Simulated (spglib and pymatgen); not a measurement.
Nd$_{4}$CdPt: cubic, a = 14.1320 Å, b = 14.1320 Å, c = 14.1320 Å, α = 90.00°, β = 90.00°, γ = 90.00°.

Problem. Give the spacings of the planes (023) and (3 0 -2) and the angle between them.

Solution. d(023) = 3.920 Å, d(3 0 -2) = 3.920 Å, angle between normals 117.5°; both lie in the zone [-4 9 -6].

Problem. Compute d for (101) and (-2 1 2) and their interplanar angle.

Solution. d(101) = 9.993 Å, d(-2 1 2) = 4.711 Å, angle between normals 90.0°; both lie in the zone [-1 -4 1].

Problem. Compute d for (-1 -1 2) and (-1 1 2) and their interplanar angle.

Solution. d(-1 -1 2) = 5.769 Å, d(-1 1 2) = 5.769 Å, angle between normals 48.2°; both lie in the zone [-2 0 -1].

The structure is the DFT-relaxed one (GGA, GGA+U or r2SCAN) of Materials Project entry mp-1209989. (spglib and pymatgen; tolerance 0.01 Å.)
